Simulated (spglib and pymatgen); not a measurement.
# K in Pm-3n

Space group Pm-3n (No. 223); a = b = c = 8.4904 Å, α = β = γ = 90.00°

| atom | site | symmetry | x | y | z |
|---|---|---|---|---|---|
| K | 2a | m-3. | 0.0000 | 0.0000 | 0.0000 |
| K | 6c | -4m.2 | 0.0000 | 0.5000 | 0.2500 |

List all atoms of the conventional cell.

8 atoms, in fractional coordinates:

```csv
atom,x,y,z
K,0.0000,0.0000,0.0000
K,0.5000,0.5000,0.5000
K,0.0000,0.5000,0.2500
K,0.0000,0.5000,0.7500
K,0.2500,0.0000,0.5000
K,0.5000,0.2500,0.0000
K,0.5000,0.7500,0.0000
K,0.7500,0.0000,0.5000
```

Coordinates from mp-1184808 of the Materials Project (computed, not measured). By spglib and pymatgen, symprec 0.01 Å.
